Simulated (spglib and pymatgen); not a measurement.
**Tm4InRh: one structure**

An unreduced description of a crystal follows.

```
Tm4InRh
1.0
   13.39786     0.00000     0.00000
   13.39786     6.69893     6.69893
    6.69893     0.00000     6.69893
In Rh Tm
4 4 16
Direct
  0.18582   0.06907   0.92443
  0.51914   0.06907   0.59111
  0.18582   0.40239   0.59111
  0.18582   0.40239   0.25779
  0.19602   0.95115   0.59111
  0.62686   0.95115   0.16027
  0.62686   0.52031   0.02195
  0.62686   0.52031   0.59111
  0.83040   0.73573   0.96861
  0.20790   0.35823   0.96861
  0.83040   0.11323   0.21361
  0.81699   0.53717   0.59111
  0.83040   0.73573   0.59111
  0.41987   0.93429   0.19399
  0.41987   0.93429   0.59111
  0.95833   0.85737   0.96947
  0.41987   0.53717   0.98823
  0.95833   0.23573   0.59111
  0.20790   0.73573   0.59111
  0.57997   0.61409   0.21275
  0.20790   0.73573   0.21361
  0.95833   0.23573   0.21275
  0.57997   0.23573   0.96947
  0.57997   0.23573   0.59111
```

### Question
What is the symmetry of this crystal? Give space group, standard cell and sites.

### Answer
Cubic, point group -43m, Pearson symbol cF96; the primitive cell holds 24 atoms. Sites, in one of the equivalent choices of origin:

Space group F-43m (No. 216); a = b = c = 13.3979 Å, α = β = γ = 90.00°

| atom | site | symmetry | x | y | z |
|---|---|---|---|---|---|
| Tm | 24g | 2.mm | 0.2500 | 0.2500 | 0.5613 |
| Tm | 16e | .3m | 0.1507 | 0.1507 | 0.1507 |
| Tm | 24f | 2.mm | 0.0000 | 0.0000 | 0.3108 |
| In | 16e | .3m | 0.9167 | 0.9167 | 0.9167 |
| Rh | 16e | .3m | 0.3577 | 0.3577 | 0.3577 |

Structure: Materials Project mp-582278, relaxed with DFT. By spglib and pymatgen, symprec 0.01 Å.
